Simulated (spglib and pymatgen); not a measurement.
**Na2CoGeO4: a form to analyse**

```cif
data_Co2Ge2Na4O8
_chemical_formula_sum 'Na4 Co2 Ge2 O8'
_space_group_name_H-M_alt 'Pmn21'
_space_group_IT_number 31
_space_group_name_Hall 'P 2ac -2'
_cell_length_a 6.47540
_cell_length_b 6.25640
_cell_length_c 5.46259
_cell_angle_alpha 90.000
_cell_angle_beta 90.000
_cell_angle_gamma 90.000
loop_
_space_group_symop_operation_xyz
  'x, y, z'
  '-x+1/2, -y, z+1/2'
  '-x, y, z'
  'x+1/2, -y, z+1/2'
loop_
_atom_site_label
_atom_site_type_symbol
_atom_site_symmetry_multiplicity
_atom_site_Wyckoff_symbol
_atom_site_fract_x
_atom_site_fract_y
_atom_site_fract_z
_atom_site_occupancy
Na1 Na 4 b 0.24910 0.33450 0.49090 1
Co1 Co 2 a 0.00000 0.14820 0.99680 1
Ge1 Ge 2 a 0.50000 0.15200 0.00040 1
O1 O 2 a 0.50000 0.12700 0.32480 1
O2 O 2 a 0.00000 0.10390 0.35920 1
O3 O 4 b 0.22855 0.69930 0.41845 1
```

**Question.** Which lines does a powder of this crystal give with Co Kα radiation (λ = 1.79026 Å)?

**Answer.** Simulated powder pattern, Co Kα, λ = 1.79026 Å (kinematic, ideal powder, no thermal factors, no anomalous dispersion; the 30 strongest lines at most, above 1 %, up to 2θ = 90°):

```csv
2θ (°),I/Imax (%),hkl
16.45,89,(010)
24.76,5.4,(101)
25.13,96,(011)
32.10,28,(200)
33.26,26,(020)
36.27,100,(210)
38.26,88,(002)
38.51,85,(021)
41.19,100,(211)
41.91,6.1,(012)
50.78,7.2,(202)
50.84,5.2,(030)
50.97,30,(221)
51.58,13,(022)
53.75,36,(212)
61.40,51,(230)
61.59,9.0,(013)
67.14,23,(400)
69.33,29,(023)
69.82,8.5,(040)
71.16,39,(213)
72.91,8.5,(411)
73.07,6.8,(041)
74.70,41,(232)
78.46,14,(223)
78.93,7.2,(240)
80.00,18,(402)
80.15,22,(421)
81.91,5.7,(004)
82.52,6.9,(042)
```

Coordinates from mp-20161 of the Materials Project (computed, not measured). By spglib and pymatgen, symprec 0.01 Å.
